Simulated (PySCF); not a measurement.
Gas-phase reaction: 5 VOF₃ + 3 Cl₂ → 3 VF₅ + 2 VOCl₃ + O₃

Computed with PySCF and rigid-rotor harmonic-oscillator thermochemistry at 1 bar. † marks an energy on the PBE0/def2-TZVP geometry and frequencies; other levels use their own. 6-31G* has spherical d functions here. All species are closed-shell singlets. B3LYP is the form with VWN-RPA correlation. Strong static correlation: O₃.

```csv
level,"ΔH°(298 K), kJ"
B3LYP/def2-TZVP†,[?]
HF/6-31G*,[?]
HF/def2-TZVP†,783
PBE0/def2-TZVP,497
ωB97X-V/def2-TZVP†,556
```

Q: Fill in the missing entries.

A: 
- B3LYP/def2-TZVP†, ΔH°(298 K), kJ: 518
- HF/6-31G*, ΔH°(298 K), kJ: 872
